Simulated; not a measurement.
# Optical response of GdB2Ir2, part 2 of 2

What colour and refractive index does GdB2Ir2 have at this level of theory?

DFT, PBE, plane-wave PAW, default files, scalar-relativistic, independent-particle optical response without local fields.

So far. Step 2 (Ground state and bands): There are states at the Fermi level within the smearing, so the occupations stay smeared and the carriers get a Drude term. The cell is left with a pressure of 4.4 GPa and forces up to 0.03 eV/Å, as it stands unrelaxed at this level.

## Step 3: Spectrum

The spectrum is a sum over vertical transitions between filled and empty bands at the fixed density, so many empty bands are needed.

This step: DFT, PBE, plane-wave PAW, default files, scalar-relativistic, independent-particle optical response without local fields.

File input.yaml:

```yaml
crystal:
  lattice:
    - [0.0, 4.6375, 5.386]
    - [2.915, 0.0, 5.386]
    - [2.915, 4.6375, 0.0]
  atoms:
    - { symbol: Ir, position: [0.12213, 0.12213, 0.37787], spin: 0.6 }
    - { symbol: Ir, position: [0.37787, 0.37787, 0.12213], spin: 0.6 }
    - { symbol: Ir, position: [0.12787, 0.12787, 0.87213], spin: 0.6 }
    - { symbol: Ir, position: [0.87213, 0.87213, 0.12787], spin: 0.6 }
    - { symbol: Gd, position: [0.75, 0.75, 0.75], spin: 7.0 }
    - { symbol: Gd, position: [0.5, 0.5, 0.5], spin: 7.0 }
    - { symbol: B, position: [0.069, 0.431, 0.069] }
    - { symbol: B, position: [0.431, 0.069, 0.431] }
    - { symbol: B, position: [0.181, 0.819, 0.181] }
    - { symbol: B, position: [0.819, 0.181, 0.819] }
magnetization:
  spin_polarized: true
kpoints:
  mp_grid: { grid: [5, 5, 5] }
scf:
  occupations: { method: fermi_dirac, width: 0.05 }
hamiltonian:
  xc: pbe
  pseudopotentials: { kind: paw }
output:
  optics:
    e_range: [0, 14]
    de: 0.05
    sigma: 0.1
    drude_damping: 0.03
    nscf_kmesh: { grid: [6, 6, 6] }
    bands: { spectra_wanted_up_to: 14 }
```

On the command line:

```console
$ dft run input.yaml --threads 4 --pin off --max-ram 8192MiB --backend cpu --events-out ev --progress --plain --runs-dir out
```

Numbers of over 12 decimals in the logs are rounded to 6 here.

What it wrote:

```text
[...]
Crystal: 10 atoms, lattice volume = 145.619 Å³
Basis set: ecut = 420 eV, 2869 PW (Γ)
Bands: 80, of which v1, the nominal top of the filled ones, is band 58 counted from 1 (57 counted from 0)
Symmetry: 8 space group operations
[...]
k-points: 27 of 125
[...]
Starting moments: Σ|m| = 16.4 μB on 6 of 10 sites
[...]
SCF iter   1: F=—  HF=-67042.557955 eV  |F-HF|=—  |Δ(HF+E_count)|=         —  Δρ=6.55e-2 (↑6.55e-2 ↓4.11e-2)  dr2=2.18e1  dr2_m=5.20e-1  M=14.100 μB ∫|m|=14.227 μB  β_m=0.30  ethr=3.10e-3  ⟨swp⟩=6.0  Hψ=14121  notcnv=0  defer=41
[...]
SCF iter  16: F=-67036.722236 eV  HF=-67036.722236 eV  |F-HF|=1.46e-11  |Δ(HF+E_count)|=    0.00e0  Δρ=1.01e-8 (↑4.43e-9 ↓1.01e-8)  dr2=2.38e-13  dr2_m=3.70e-14  M=14.201 μB ∫|m|=14.291 μB  ethr=1.00e-12  ⟨swp⟩=9.1  Hψ=14093  notcnv=0
SCF 1 converged in 16 iterations: F = -67036.722236 eV  dr2 = 2.38e-13
[...]
NSCF: frozen V_eff on 46 k-points
output.optics: what the bands over the 128 summed would add to eps1, eps2 and the energy-loss function is held between a lower and an upper bound (7 Lanczos steps). eps1, eps2 and their loss function (loss_summed_bands) are given on every row as the summed bands alone make them. Along an axis, on a row where the two bounds hold the loss function to about 1 % of the greater of itself and 0.5 % of |1/eps|, its cell (loss_completed) is given, with the completed eps1 and eps2 that it is formed of (a cell that is left empty reads nan in the table and null in the record). The two bounds hold it so along every axis on all 280 rows up to 14.000 eV. [rest of the remark cut]
SCF converged after 16 iterations
Magnetization: 14.2007 μB (65.1004 up, 50.8996 down)
Absolute magnetization: 14.2937 μB (∫|ρ↑−ρ↓|, with the PAW one-centre terms)
[...]
Per-site moments (μB) at R_I (Å): [(0.00304101, 0.851854), (0.00304101, 0.851854), (0.00304101, 0.851854), (0.00304101, 0.851854), (6.942388, 1.220474), (6.942388, 1.220474), (-0.00524579, 0.851854), (-0.00524579, 0.851854), (-0.00524579, 0.851854), (-0.00524579, 0.851854)]
Free energy (F): -67036.722236 eV
[...]
Internal energy: -67036.682855 eV  (E = F + TS)
E sigma→0 (E₀):  -67036.702545 eV
Entropy (-TS):   -0.039382 eV (-3.938 meV/atom)
Fermi energy:    17.634528 eV
[...]
--- Band table (eV; the first three rows and the last of 54) ---
  k-point 0 ↑: bands = [... 54 lower, 14.5062, 14.7964, 14.8252, 15.4818, 15.5010, 15.5282, 15.9704, 15.9829, ... 18 higher]
  k-point 1 ↑: bands = [... 54 lower, 14.4646, 14.5197, 14.6137, 15.1774, 15.2812, 15.3803, 15.5308, 15.5799, ... 18 higher]
  k-point 2 ↑: bands = [... 54 lower, 14.1626, 14.2474, 14.7535, 14.9107, 15.0164, 15.0457, 15.4373, 15.5014, ... 18 higher]
  k-point 26 ↓: bands = [... 54 lower, 18.1847, 18.1970, 18.2156, 18.2255, 18.2366, 18.2593, 18.3144, 18.3277, ... 18 higher]
```

Elapsed: 29 min, on 4 threads of Intel Xeon at 2.50GHz (Skylake/Cascade Lake), shared host; peak memory 5.4 GiB; 61 min of CPU time.

Numbers from this step:

| Quantity | Value |
| --- | --- |
| main peak of the optical conductivity above 1 eV, first axis | 6.811 eV |
| Drude plasma energy, first axis | 4.599 eV |
| bands summed | 128 |
| spectra valid up to | 22.86 eV |
| program's estimate of the k-sum error in Im epsilon | 0.09 % |
| electrons in the f-sum | 77.65 |

Im ε against photon energy; read off at these points:

```tsv
photon energy (eV)	E ∥ x	E ∥ y	E ∥ z
0.500	37.9	43.3	37.0
0.750	28.7	28.3	32.9
0.850	32.1	28.6	32.7
1.000	23.5	22.6	26.8
1.250	12.0	12.3	17.8
1.500	8.67	8.94	16.7
1.750	8.91	8.35	20.2
1.850	9.30	9.10	20.9
2.000	9.21	9.41	18.6
2.250	10.8	9.14	19.3
2.500	12.5	11.5	19.5
2.750	11.9	12.2	20.0
3.000	12.2	14.7	16.7
3.250	14.5	18.4	13.3
3.400	13.9	19.4	12.1
3.500	13.0	17.7	11.6
3.750	10.1	13.0	10.3
4.000	9.55	11.6	9.04
4.250	8.41	11.2	8.23
4.500	7.23	11.4	8.13
4.750	6.98	10.3	7.26
5.000	6.80	9.53	7.63
5.250	6.72	9.62	7.20
5.500	6.52	9.00	6.81
5.750	6.43	8.73	6.94
6.000	7.53	8.31	7.37
6.250	9.43	8.68	8.63
6.400	10.0	8.80	8.94
6.500	9.82	8.46	9.14
6.750	9.92	8.16	9.15
7.000	9.07	8.48	9.50
7.250	7.86	7.85	8.42
7.500	7.69	7.99	7.46
7.750	6.41	7.88	6.71
8.000	6.47	6.87	6.10
8.250	6.48	6.00	5.82
8.500	6.20	5.48	5.71
8.750	5.65	5.04	5.84
9.000	5.75	4.69	5.38
9.250	4.86	4.70	5.01
9.500	4.50	4.42	4.65
9.750	4.28	4.70	4.03
10.000	4.37	4.64	3.73
10.250	4.34	4.23	3.87
10.500	4.01	4.04	3.68
10.750	3.63	3.59	3.36
11.000	3.04	3.72	3.10
11.250	2.61	3.71	3.00
11.500	2.18	3.88	2.93
11.750	1.91	3.65	2.83
12.000	1.93	3.20	2.75
12.250	2.09	2.78	2.70
12.500	2.22	2.62	2.78
12.750	2.23	2.49	2.72
13.000	2.05	2.34	2.48
13.250	2.01	2.13	2.40
13.500	2.10	2.02	2.25
13.750	2.18	2.00	2.07
14.000	2.08	1.92	1.76
```

The Re ε by photon energy:

```tsv
photon energy (eV)	E ∥ x	E ∥ y	E ∥ z
0.5	-71.0	-38.2	-10.5
1.0	-21.8	-9.43	-0.451
1.5	-2.04	2.73	9.92
2.0	4.96	8.20	6.89
2.5	5.51	11.4	4.62
3.0	6.13	11.4	-0.558
3.5	0.786	1.74	-0.655
4.0	1.13	2.13	0.0272
4.5	1.37	2.17	0.909
5.0	2.33	1.83	1.87
5.5	2.74	1.05	2.03
6.0	4.63	1.32	3.18
6.5	2.13	0.426	2.06
7.0	-0.486	0.00650	-0.118
7.5	-1.17	-0.539	-1.32
8.0	-0.534	-2.05	-1.17
8.5	-1.15	-1.65	-0.884
9.0	-1.37	-1.29	-1.67
9.5	-1.46	-0.841	-1.77
10.0	-1.13	-1.15	-1.26
10.5	-1.60	-1.36	-1.21
11.0	-1.89	-0.866	-1.16
11.5	-1.43	-1.09	-0.902
12.0	-0.57	-1.62	-0.768
12.5	-0.251	-1.27	-0.686
13.0	-0.346	-1.16	-0.810
13.5	-0.0673	-0.895	-0.885
14.0	-0.134	-0.752	-0.787
```

Values under 1 per cm are given as 1. Table of absorption coefficient by photon energy:

```tsv
photon energy (eV)	E ∥ x (1/cm)	E ∥ y (1/cm)	E ∥ z (1/cm)
0.500	4.4e5	3.5e5	2.5e5
1.000	5.3e5	4.2e5	3.7e5
1.500	3.6e5	2.8e5	3.3e5
2.000	3.4e5	3.0e5	5.2e5
2.500	5.1e5	3.9e5	7.0e5
3.000	5.9e5	5.8e5	8.9e5
3.500	8.8e5	1.0e6	8.8e5
4.000	8.3e5	8.9e5	8.6e5
4.500	7.9e5	9.9e5	8.7e5
5.000	7.9e5	1.0e6	8.8e5
5.500	8.2e5	1.1e6	8.9e5
6.000	8.8e5	1.1e6	9.5e5
6.500	1.3e6	1.3e6	1.3e6
7.000	1.6e6	1.5e6	1.6e6
7.500	1.6e6	1.6e6	1.6e6
8.000	1.5e6	1.7e6	1.6e6
8.500	1.7e6	1.7e6	1.6e6
9.000	1.7e6	1.6e6	1.7e6
9.500	1.7e6	1.6e6	1.8e6
10.000	1.7e6	1.7e6	1.6e6
10.500	1.8e6	1.8e6	1.7e6
11.000	1.8e6	1.7e6	1.7e6
11.500	1.7e6	1.9e6	1.6e6
12.000	1.4e6	2.0e6	1.6e6
12.500	1.4e6	1.8e6	1.7e6
13.000	1.5e6	1.8e6	1.7e6
13.500	1.4e6	1.7e6	1.8e6
14.000	1.5e6	1.7e6	1.7e6
```

Table of loss function −Im 1/ε at q → 0 by energy loss; read off at these points:

```tsv
energy loss (eV)	E ∥ x	E ∥ y	E ∥ z
0.50	0.00584	0.0130	0.0250
1.00	0.0229	0.0377	0.0373
1.50	0.109	0.102	0.0443
1.60	0.117	0.0916	0.0405
2.00	0.0841	0.0604	0.0473
2.50	0.0670	0.0439	0.0486
3.00	0.0656	0.0426	0.0599
3.50	0.0766	0.0561	0.0859
4.00	0.103	0.0833	0.111
4.50	0.133	0.0844	0.121
4.85	0.134	0.103	0.131
5.00	0.132	0.101	0.124
5.50	0.130	0.110	0.135
6.00	0.0964	0.117	0.114
6.50	0.0972	0.118	0.104
7.00	0.110	0.118	0.105
7.50	0.127	0.125	0.130
8.00	0.153	0.134	0.158
8.50	0.156	0.167	0.171
9.00	0.164	0.198	0.169
9.50	0.201	0.218	0.188
10.00	0.214	0.203	0.241
10.50	0.215	0.222	0.245
11.00	0.237	0.255	0.282
11.50	0.321	0.239	0.312
12.00	0.477	0.249	0.337
12.50	0.445	0.309	0.339
13.00	0.474	0.343	0.365
13.25	0.495	0.375	0.375
13.50	0.475	0.414	0.385
14.00	0.478	0.452	0.473
```

Table of reflectivity at normal incidence by photon energy; read off at these points:

```tsv
photon energy (eV)	E ∥ x (%)	E ∥ y (%)	E ∥ z (%)
0.500	89.9	80.7	68.2
0.750	75.0	65.6	60.1
1.000	75.9	64.6	58.6
1.250	66.3	50.5	47.9
1.500	45.6	35.6	45.4
1.750	35.3	33.1	48.9
2.000	34.7	35.4	48.0
2.250	37.5	36.1	48.3
2.500	40.6	39.6	49.9
2.750	39.6	40.3	51.5
2.850	39.2	41.3	52.4
3.000	39.9	43.4	51.4
3.250	44.5	47.4	49.7
3.450	45.5	50.2	46.3
3.500	45.5	50.0	45.9
3.750	41.1	44.5	44.0
4.000	39.2	41.6	40.4
4.250	38.0	40.5	37.3
4.500	33.4	41.2	36.6
4.750	31.7	41.3	33.7
5.000	30.5	38.1	33.5
5.250	29.9	39.2	33.0
5.500	29.1	38.2	31.0
5.750	28.2	37.5	30.4
6.000	30.9	36.2	31.2
6.250	35.6	37.3	34.6
6.500	38.3	38.4	36.9
6.750	40.1	37.1	38.1
6.950	41.7	39.0	40.9
7.000	41.7	39.4	41.6
7.250	39.8	38.8	42.3
7.300	39.5	38.6	42.3
7.500	41.4	40.0	41.6
7.750	38.4	42.4	41.7
8.000	36.9	43.7	38.8
8.250	38.1	42.1	37.8
8.500	38.9	40.4	36.8
8.750	38.5	39.3	37.8
9.000	39.3	37.4	40.4
9.150	41.3	35.6	39.3
9.250	40.2	35.8	39.0
9.500	38.3	34.1	40.4
9.750	36.4	34.1	39.3
10.000	35.9	36.4	36.2
10.250	38.5	35.9	35.6
10.500	39.0	37.2	35.7
10.750	41.9	34.6	36.2
10.950	42.7	32.9	35.4
11.000	42.7	32.9	35.1
11.250	42.0	33.3	32.6
11.500	40.2	35.0	32.3
11.750	35.0	36.9	31.2
12.000	27.9	39.6	30.7
12.250	25.1	38.4	28.6
12.500	23.8	36.6	29.9
12.750	25.7	36.0	31.5
13.000	24.6	35.9	31.1
13.250	22.0	35.1	30.9
13.500	21.2	32.9	32.3
13.750	22.3	31.0	32.2
14.000	21.9	30.8	31.9
```

At chosen wavelengths:

```tsv
wavelength (nm)	n x	k x	R (%) x	1/α x	n y	k y	R (%) y	1/α y
1550	2.93	5.232	72.6	24 nm	3.32	4.310	64.3	29 nm
1064	1.72	4.031	70.9	21 nm	2.21	3.212	57.1	26 nm
633	2.74	1.701	35.1	30 nm	3.22	1.477	35.6	34 nm
450	3.03	1.955	39.6	18 nm	3.70	1.651	40.4	22 nm
405	3.20	2.002	40.9	16 nm	3.89	1.999	44.2	16 nm
365	2.84	2.453	45.3	12 nm	3.52	2.756	49.8	11 nm
193	2.54	1.965	38.0	7.8 nm	2.17	2.017	38.5	7.6 nm
```

A polished face would reflect 41 % of daylight and look light grey (CIE x = 0.303, y = 0.322 under D65).

## Step 4: What came out

```json
{
  "gap on the path": "0 eV",
  "main peak of the optical conductivity above 1 eV, first axis": "6.81 eV",
  "Drude plasma energy, first axis": "4.60 eV"
}
```

**Reading.** At this level (PBE, independent particles) GdB2Ir2 is a metal with a Drude plasma energy of 4.6 eV along x, 3.3 eV along y and 3.2 eV along z; it reflects 37 % at 550 nm for E ∥ x. Along x the bare Drude plasma energy is 4.6 eV; Re ε first rises through zero at 1.58 eV, far lower, because interband transitions screen the carriers. Im ε is 8.5 there, so the loss peak at that energy is weak. A polished face would reflect 41 % of daylight and look light grey (CIE x = 0.303, y = 0.322 under D65). In the base run ε includes the program's bounded estimate of what the bands above those summed add. The carriers' damping of 0.03 eV is typed, not computed; at 0.8 eV the carriers give 4 % of Im ε along the first axis; the rest comes from the sum over bands, which at low energy also holds close bands and the noise of the mesh. Open f shells are treated without a Hubbard term, which puts f bands too near the Fermi level. Spin-orbit coupling is left out although heavy atoms are present. The magnetic state comes from one start and need not be the lowest. The Fermi-Dirac width of 0.05 eV acts as an electron temperature of 580 K in the carriers' term.

[Logs are printed without paths, hosts, clocks, repeated set-up lines and the standing remarks that a program may print on its own settings, such as how far it seeks lower states.]

[Hosts, paths, dates, database ids (printed as entryN), source tags and the programs' standing remarks are cut or masked in the printed files.]
